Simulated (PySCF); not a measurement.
Gas-phase reaction: GaI3 + 3 GaF = 3 GaI + GaF3

Computed with PySCF and rigid-rotor harmonic-oscillator thermochemistry at 1 bar. † marks an energy on the PBE0/def2-TZVP geometry and frequencies; other levels use their own. MP2 and CCSD(T) freeze the core. All species are closed-shell singlets. I: scalar-relativistic def2 core potential, no spin-orbit coupling. Ga: all electrons, no relativistic terms. MP2 isn't extrapolated to the basis-set limit; its ΔH°(298 K) is 54.5 kJ in def2-SVP and 73.4 kJ in def2-TZVPP. CCSD(T) isn't extrapolated to the basis-set limit; its ΔH°(298 K) is 52.5 kJ in def2-SVP and 67.2 kJ in def2-TZVPP. The harmonic model lacks anharmonicity and excited electronic states, which grow with temperature; levels with a mode under 35 cm⁻¹ are left out. Soft modes under 120 cm⁻¹ make the harmonic entropy rough for GaI3.

| level | ΔE electronic, kJ | ΔH°(298 K), kJ | ΔS°(298 K), J/K | ΔG°(1200 K), kJ |
|---|---|---|---|---|
| CCSD(T)/def2-TZVPP† | 65 | 67 | 3 | 65 |
| HF/def2-TZVP† | 30 | 32 | 3 | 30 |
| M06-2X/def2-TZVP† | 57 | 59 | 3 | 57 |
| MP2/def2-SVP† | 53 | 54 | 3 | 53 |
| MP2/def2-TZVPP† | 72 | 73 | 3 | 71 |
| PBE/def2-SVP | 54 | 56 | 3 | 54 |
| PBE0/def2-QZVP† | 61 | 63 | 3 | 61 |
| r2SCAN/def2-TZVP† | 66 | 68 | 3 | 66 |
| LDA/def2-TZVP† | 79 | 81 | 3 | 79 |
| ωB97M-V/def2-TZVP† | 79 | 80 | 3 | 78 |
| ωB97X-V/def2-TZVP† | 81 | 82 | 3 | 80 |
ΔH° is lowest at HF/def2-TZVP† and highest at ωB97X-V/def2-TZVP†. No reference value is set beside these.
